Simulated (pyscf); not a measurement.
Optimised with ωB97X-D3(BJ)/def2-SVP in PySCF. MP2 and CC: frozen core, UHF for open shells. ΔMP2 is the change of the MP2 total energy from the triple- to the quadruple-zeta basis.

**Question.** H₃C–CH•–F → •H₂C–CH₂–F
Surface: doublet. Broken: C–H. Formed: C–H. Give ΔE‡ and ΔE from CCSD(T)/def2-TZVPP + ΔMP2(QZVPP), relative to the reactant's lowest minimum found.

**Answer.** ΔE‡ = 48.6 kcal/mol, ΔE = +4.1 kcal/mol. Zero-point energy shifts the barrier by -3.0 kcal/mol. It is a hydrogen shift, with an imaginary mode of 2062i cm⁻¹. One saddle was located; it need not be the lowest between these sides. The CCSD(T) − MP2 part came from the unnamed code, without density fitting, on the same reference.
